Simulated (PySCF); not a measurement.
Gas-phase reaction: 2 SiHF2 + 3 Si2H6 = 2 F2 + 4 Si2H5

Computed with PySCF and rigid-rotor harmonic-oscillator thermochemistry at 1 bar. † marks an energy on the PBE0/def2-TZVP geometry and frequencies; other levels use their own. 6-31G* has spherical d functions here. Open shells (unrestricted): SiHF2 (multiplicity 2), Si2H5 (multiplicity 2); the rest are closed-shell singlets. B3LYP is the form with VWN-RPA correlation. SiHF2, Si2H5: computed as isolated molecules; such fragments, hydroxides, amides, oligomers or adducts are transient or little studied in the gas.

HF/6-31G* gives ΔH°(298 K) = 1821 kJ.

### Question
What do B3LYP/6-31G*, ωB97M-V/def2-TZVP†, M06-2X/def2-TZVP† give?

### Answer
B3LYP/6-31G*: 1737 kJ; ωB97M-V/def2-TZVP†: 1854 kJ; M06-2X/def2-TZVP†: 1890 kJ. For scale, ΔH°(298 K) is 1821 kJ at this level, 1854 kJ at ωB97M-V/def2-TZVP†, and runs from 1656 to 1924 kJ over the 19 levels computed († marks an energy on the PBE0/def2-TZVP geometry).
